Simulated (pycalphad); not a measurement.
Computed with pycalphad from the COST 507 light-alloy database (1999), at 1 atm. The database dates from 1999; later assessments differ in places, in temperatures and in the compounds included. Kinetics are ignored, which matters at the lower temperatures.

Molar enthalpy of Al-44.95W (wt.%) in equilibrium (SER reference):

```csv
T (K),H (kJ/mol),phases
1850,56.10,liquid
1775,53.73,liquid
1700,51.36,liquid
1625,48.99,liquid
1550,40.42,liquid + AL4W
1475,35.60,liquid + AL4W
1400,32.39,liquid + AL4W
1325,29.62,AL4W + liquid
1250,27.04,AL4W + liquid
1175,24.56,AL4W + liquid
1100,20.89,AL5W + liquid
1025,18.48,AL5W + liquid
950,12.04,AL12W + AL5W
875,9.59,AL12W + AL5W
800,7.26,AL12W + AL5W
725,5.02,AL12W + AL5W
650,2.86,AL12W + AL5W
575,0.76,AL12W + AL5W
500,-1.28,AL12W + AL5W
```

Cooling from 1625 K to 950 K, across the freezing range, releases 37.0 kJ/mol, or 844 J/g. The slope is 32 J/(mol K) in the liquid and 33 J/(mol K) just below the solidus, where it includes any heat of precipitation. Liquidus 1593 K, solidus 969 K. Changes were sought between steps of 75 K, so a narrower field can be missed.

Database names, with the compositions (at.%) that they take in these runs: AL4W: Al 80 W 20; AL5W: Al 83 W 17; AL12W: Al 92 W 8.
